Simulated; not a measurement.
Caution, from a PySCF single point (B3LYP-D3(BJ)/def2-TZVPD) at this geometry: the highest occupied level lies above zero, so the state may not be bound.

Species: C3H3O, SMILES `C=[C-]C=O` (C–C–C–O torsion 96°) (charge -1, multiplicity 1).

Task: Give a relaxed geometry from B3LYP-D3(BJ)/def2-TZVPD run with the unnamed code.

Result: Several could match; the one computed here: the end point of this relaxation, one of several conformers (outside a Z-matrix the atoms follow the SMILES, hydrogens last).
Z-matrix (Å, degrees):
```
C
C 1 1.3211
C 1 1.3741 2 143.72
O 3 1.2620 1 130.48 2 -95.63
H 2 1.0936 1 122.80 3 -177.36
H 2 1.1004 5 113.68 1 179.05
H 3 1.1231 4 117.71 1 172.43
```
